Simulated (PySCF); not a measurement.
Gas-phase reaction: 6 SiH2F + SiF4 → 3 SiF2 + 4 SiH3F

Method: PySCF energies plus ideal-gas RRHO corrections (1 bar). † marks an energy on the PBE0/def2-TZVP geometry and frequencies; other levels use their own. CCSD(T) freezes the core. Open shells (unrestricted): SiH2F (multiplicity 2); the rest are closed-shell singlets. SiH2F: computed as isolated molecules; such fragments, hydroxides, amides, oligomers or adducts are transient or little studied in the gas. CCSD(T) isn't extrapolated to the basis-set limit; its ΔH°(298 K) is -618.8 kJ in def2-SVP and -611.6 kJ in def2-TZVPP. The harmonic model lacks anharmonicity and excited electronic states, which grow with temperature; levels with a mode under 35 cm⁻¹ are left out.

| level | ΔE electronic, kJ | ΔH°(298 K), kJ | ΔS°(298 K), J/K | ΔG°(2000 K), kJ |
|---|---|---|---|---|
| CCSD(T)/def2-SVP† | -631 | -619 | -59 | -484 |
| HF/def2-TZVP† | -376 | -363 | -59 | -228 |
| PBE/def2-TZVP† | -577 | -565 | -59 | -429 |
| PBE0/def2-TZVP | -549 | -536 | -59 | -401 |
| LDA/def2-TZVP† | -627 | -615 | -59 | -480 |
| ωB97X-V/def2-TZVP† | -629 | -617 | -59 | -482 |
ΔH° is lowest at CCSD(T)/def2-SVP† and highest at HF/def2-TZVP†. No reference value is set beside these.
